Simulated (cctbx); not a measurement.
## A crystallographic session in cctbx: Cs2Ti2O5

Library: cctbx 2025.11.

## 1. Energy scan

run.py:

```python
from cctbx import adptbx, crystal, miller, xray
from cctbx.array_family import flex
from cctbx.eltbx import sasaki

cs = crystal.symmetry(unit_cell=(10.117, 14.012, 6.336, 90, 90, 90), space_group_symbol='Hall: P 2c -2n')  # Pna2_1
atoms = [  # label, site, U (iso, or U11 U22 U33 U12 U13 U23 in A^2), occupancy
    ("Cs1", (0.0601, 0.2248, 0.9676), 0.0063, 1),
    ("Cs2", (0.1907, 0.6953, 0.8718), 0.0051, 1),
    ("Ti1", (0.0466, 0.9325, 0.9909), 0.0091, 1),
    ("Ti2", (0.104, 0.5216, 0.3566), 0.0089, 1),
    ("O1", (0.0506, 0.1949, 0.3831), 0.0107, 1),
    ("O2", (0.0194, 0.9452, 0.3187), 0.0110, 1),
    ("O3", (0.0717, 0.5185, 0.0055), 0.0124, 1),
    ("O4", (0.163, 0.6549, 0.448), 0.0125, 1),
    ("O5", (0.2472, 0.4029, 0.4195), 0.0123, 1),
]
xs = xray.structure(crystal_symmetry=cs)
for label, site, u, occ in atoms:
    u = adptbx.u_cif_as_u_star(cs.unit_cell(), u) if isinstance(u, tuple) else u
    xs.add_scatterer(xray.scatterer(label, site=site, u=u, occupancy=occ))
hkl = [(2, 1, 1), (1, 2, 1), (1, 2, 0), (0, 3, 1)]
ms = miller.set(cs, flex.miller_index(hkl + [tuple(-v for v in h) for h in hkl]), anomalous_flag=True)
print("E (eV)    f'(Cs)   f''   " + "".join("%16s" % ("|F|" + " ".join(map(str, h))) for h in hkl))
for e in [4412, 4762, 4892, 4952, 4982, 4997, 5004, 5008, 5016, 5020, 5027, 5042, 5072, 5162, 5412]:
    xs.set_inelastic_form_factors(12398.42 / e, "sasaki")
    t = sasaki.table("Cs").at_ev(e)
    f = flex.abs(ms.structure_factors_from_scatterers(xs, algorithm="direct").f_calc().data())
    n = len(hkl)
    print("%7.0f %7.2f %6.2f  " % (e, t.fp(), t.fdp()) + "".join("%9.1f/%6.1f" % (f[k], f[k + n]) for k in range(n)))
```

```console
$ python run.py
```

```text
E (eV)    f'(Cs)   f''           |F|2 1 1        |F|1 2 1        |F|1 2 0        |F|0 3 1
   4412   -7.95   4.21      191.3/ 193.5     20.5/  29.4    122.2/ 122.2    151.4/ 149.6
   4762  -10.10   3.73      180.7/ 182.8     19.6/  27.6    116.3/ 116.3    143.9/ 142.1
   4892  -11.87   3.57      172.3/ 174.3     19.2/  26.8    111.5/ 111.5    137.0/ 135.2
   4952  -13.53   3.50      165.4/ 167.2     20.6/  27.1    107.2/ 107.2    128.3/ 126.4
   4982  -15.22   3.47      158.4/ 155.3     28.2/  13.9    102.4/ 102.4    127.6/ 122.8
   4997  -16.73   3.45      149.5/ 146.6     25.8/  11.0     98.0/  98.0    126.6/ 121.8
   5004  -18.18   3.45      141.4/ 138.8     24.6/  10.2     93.8/  93.8    124.3/ 119.4
   5008  -19.75   3.44      132.9/ 130.4     23.8/  10.5     89.4/  89.4    121.3/ 116.3
   5016  -20.00  10.85      137.7/ 142.3      9.4/  25.4     93.1/  93.1    127.1/ 118.0
   5020  -18.29  10.83      146.3/ 150.4     10.8/  25.2     97.6/  97.6    130.8/ 122.0
   5027  -16.76  10.80      153.9/ 157.6     12.4/  25.3    101.7/ 101.7    134.1/ 125.7
   5042  -15.14  10.73      161.9/ 165.2     14.2/  25.8    106.0/ 106.0    138.1/ 129.9
   5072  -13.52  10.59      169.6/ 172.7     15.9/  26.3    110.2/ 110.2    142.3/ 134.6
   5162  -11.59  10.18      178.2/ 181.0     17.4/  26.9    115.0/ 115.0    148.0/ 140.8
   5412  -10.81  12.95      184.6/ 190.1     12.7/  33.5    119.0/ 119.0    154.0/ 146.0
```

Run time: 0.38 s on 1 thread of Arm Neoverse N1, with other jobs on the host, peak memory 0.07 GiB.

[Logs are printed without paths, hosts, clocks, repeated set-up lines and the standing remarks that a program may print on its own settings, such as how far it seeks lower states.]
